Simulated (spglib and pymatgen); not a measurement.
## Hf2Hg: one structure

```
Hf2Hg
1.0
   -1.66504     1.66504     5.80155
    1.66504    -1.66504     5.80155
    1.66504     1.66504    -5.80155
Hf Hg
2 1
Direct
  0.66573   0.66573   0.00000
  0.33427   0.33427   0.00000
  0.00000   0.00000   0.00000
```

**Question.** Give the reciprocal lattice vectors (with 2π) and the volume of the Brillouin zone.

**Answer.** rows in 1/Å:
```
0.0000  1.8868  0.5415
1.8868  0.0000  0.5415
1.8868  1.8868  0.0000
```

Zone volume 3.856 Å⁻³.

**Question.** How many irreducible k-points remain of a Γ-centred 14×14×14 mesh, with time reversal?

**Answer.** 244 of 2744.

Structure: Materials Project mp-1018154, relaxed with DFT. By spglib and pymatgen, symprec 0.01 Å.
